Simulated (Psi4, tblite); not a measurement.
Intermolecular potential of CH3Cl ··· CF4 (SMILES CCl and FC(F)(F)F). Monomers: optimised at B3LYP-D3(BJ) (def2-TZVP), held rigid. Orientation: lowest of the rigid-body minima from ten starts at GFN2-xTB. The monomers approach along the line of their centres of mass (distance R); nothing else relaxes.

Methods: GFN2-xTB (tblite); PBE/def2-TZVP, counterpoise-corrected (Psi4); SAPT0/jun-cc-pVDZ, frozen core (Psi4).

Interaction energies in kcal/mol:

```csv
R / Å,GFN2-xTB,PBE/def2-TZVP
2.97,1.46,9.32
3.21,-1.02,3.45
3.35,-1.51,1.74
3.57,-1.71,0.35
3.76,-1.61,-0.15
3.99,-1.40,-0.36
4.26,-1.12,-0.37
4.59,-0.83,-0.28
5.08,-0.50,-0.15
5.78,-0.25,-0.05
6.78,-0.09,-0.01
8.10,-0.03,0.00
```

### Question
Estimate the SAPT0/jun-cc-pVDZ values at these points.

### Answer
2.97: 7.91; 3.21: 2.42; 3.35: 0.90; 3.57: -0.24; 3.76: -0.60; 3.99: -0.69; 4.26: -0.61; 4.59: -0.46; 5.08: -0.28; 5.78: -0.13; 6.78: -0.05; 8.10: -0.02 (kcal/mol).
